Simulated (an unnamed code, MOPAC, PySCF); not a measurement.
Dissociation curve of NH, triplet.

Levels: FCI = full CI/cc-pVTZ, frozen core in the unnamed code; UHF/cc-pVTZ (unnamed code); UMP2 = MP2 on UHF/cc-pVTZ, frozen core (unnamed code); UCCSD = CCSD on UHF/cc-pVTZ, frozen core (unnamed code); UCCSD(T) = CCSD(T) on UHF/cc-pVTZ, frozen core (unnamed code); CASSCF(6,5)/cc-pVTZ (unnamed code); MRCISD+Q = FIC MRCISD+Q on CASSCF(6,5)/cc-pVTZ, frozen core (unnamed code); NEVPT2 = SC NEVPT2 on CASSCF(6,5)/cc-pVTZ, frozen core run with the unnamed code; NEVPT4(SD) = FIC NEVPT4(SD) on CASSCF(6,5)/cc-pVTZ, frozen core in the unnamed code; UCCSDT = CCSDT on UHF/cc-pVTZ, frozen core in the unnamed code; UCCSDT(Q) = unnamed code with CCSDT(Q) on UHF/cc-pVTZ, frozen core; UKS-B3LYP = unrestricted B3LYP/cc-pVTZ (unnamed code); UKS-CAM-B3LYP = unrestricted CAM-B3LYP/cc-pVTZ in the unnamed code; UKS-PBE = unrestricted PBE/cc-pVTZ in the unnamed code; PM6, unrestricted, heats of formation (MOPAC); PM3, unrestricted, heats of formation (MOPAC); UKS-B3LYP/6-31G* = unrestricted B3LYP/6-31G*, spherical d (PySCF); UHF/6-31G* = unrestricted Hartree-Fock/6-31G*, spherical d in PySCF; UMP2/6-31G* = unrestricted MP2 (frozen core)/6-31G*, spherical d (PySCF); UKS-B3LYP/LANL2DZ = unrestricted B3LYP/LANL2DZ run with PySCF.

Minimum and curvature come from a quartic fit to the scan points round the minimum, the wavenumber from the most abundant isotopes. The energy at the longest distance isn't given for restricted levels, nor where a curve turns over.

| method | R at the minimum / Å | force constant / mdyn Å⁻¹ | E(4.19 Å) − E(min) / kJ/mol | harmonic wavenumber / cm⁻¹ |
|---|---|---|---|---|
| FCI | 1.040 | 5.89 | 331.9 | 3260 |
| UHF | 1.021 | 6.83 | 212.4 | 3510 |
| UMP2 | 1.031 | 6.39 | 319.0 | 3400 |
| UCCSD | 1.037 | 6.02 | 327.2 | 3300 |
| UCCSD(T) | 1.039 | 5.92 | 331.1 | 3270 |
| CASSCF(6,5) | 1.048 | 5.47 | 268.9 | 3140 |
| MRCISD+Q | 1.039 | 5.92 | 329.4 | 3270 |
| NEVPT2 | 1.043 | 5.82 | 322.4 | 3240 |
| NEVPT4(SD) | 1.040 | 5.89 | 328.3 | 3260 |
| UCCSDT | 1.040 | 5.90 | 331.5 | 3260 |
| UCCSDT(Q) | 1.040 | 5.89 | 331.6 | 3260 |
| UKS-B3LYP | 1.041 | 5.86 | 364.4 | 3250 |
| UKS-CAM-B3LYP | 1.039 | 6.02 | 360.6 | 3300 |
| UKS-PBE | 1.051 | 5.53 | 366.5 | 3160 |
| PM6 | 0.998 | 4.27 | 350.0 | 2780 |
| PM3 | 0.974 | 7.07 | 383.7 | 3570 |
| UKS-B3LYP/6-31G* | 1.048 | 5.78 | 352.6 | 3230 |
| UHF/6-31G* | 1.024 | 6.88 | 197.9 | 3520 |
| UMP2/6-31G* | 1.040 | 6.24 | 270.1 | 3360 |
| UKS-B3LYP/LANL2DZ | 1.068 | 5.33 | 328.3 | 3100 |

The unrestricted determinant behind UHF, UMP2, UCCSD, UCCSD(T), UCCSDT, UCCSDT(Q), UHF/6-31G*, UMP2/6-31G* is spin-contaminated at 1.43 to 4.19 Å (<S²> up to 3.0, against 2.00 for a pure triplet). The unrestricted determinant behind UKS-B3LYP, UKS-CAM-B3LYP, UKS-PBE, UKS-B3LYP/6-31G*, UKS-B3LYP/LANL2DZ is spin-contaminated at 1.73 to 4.19 Å (<S²> up to 3.0, against 2.00 for a pure triplet).
